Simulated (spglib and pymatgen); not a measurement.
# SeO$_{2}$ in P4₂/mbc

Space group P4₂/mbc (No. 135); a = 8.372 Å, b = 8.372 Å, c = 5.083 Å, α = 90.00°, β = 90.00°, γ = 90.00°

```tsv
atom	site	symmetry	x	y	z
Se	8h	m..	0.1354	0.2074	0.0000
O	8h	m..	0.1738	0.0572	0.5000
O	8g	..2	0.1391	0.3609	0.2500
```

Problem. List all atoms of the conventional cell.

Solution. 24 atoms, in fractional coordinates:

| atom | x | y | z |
|---|---|---|---|
| Se | 0.1354 | 0.2074 | 0.0000 |
| Se | 0.2074 | 0.8646 | 0.5000 |
| Se | 0.2926 | 0.3646 | 0.5000 |
| Se | 0.3646 | 0.7074 | 0.0000 |
| Se | 0.6354 | 0.2926 | 0.0000 |
| Se | 0.7074 | 0.6354 | 0.5000 |
| Se | 0.7926 | 0.1354 | 0.5000 |
| Se | 0.8646 | 0.7926 | 0.0000 |
| O | 0.0572 | 0.8262 | 0.0000 |
| O | 0.1738 | 0.0572 | 0.5000 |
| O | 0.3262 | 0.5572 | 0.5000 |
| O | 0.4428 | 0.3262 | 0.0000 |
| O | 0.5572 | 0.6738 | 0.0000 |
| O | 0.6738 | 0.4428 | 0.5000 |
| O | 0.8262 | 0.9428 | 0.5000 |
| O | 0.9428 | 0.1738 | 0.0000 |
| O | 0.1391 | 0.3609 | 0.2500 |
| O | 0.1391 | 0.3609 | 0.7500 |
| O | 0.3609 | 0.8609 | 0.2500 |
| O | 0.3609 | 0.8609 | 0.7500 |
| O | 0.6391 | 0.1391 | 0.2500 |
| O | 0.6391 | 0.1391 | 0.7500 |
| O | 0.8609 | 0.6391 | 0.2500 |
| O | 0.8609 | 0.6391 | 0.7500 |

The structure is the DFT-relaxed one (GGA, GGA+U or r2SCAN) of Materials Project entry mp-726. Worked out with spglib and pymatgen to 0.01 Å.
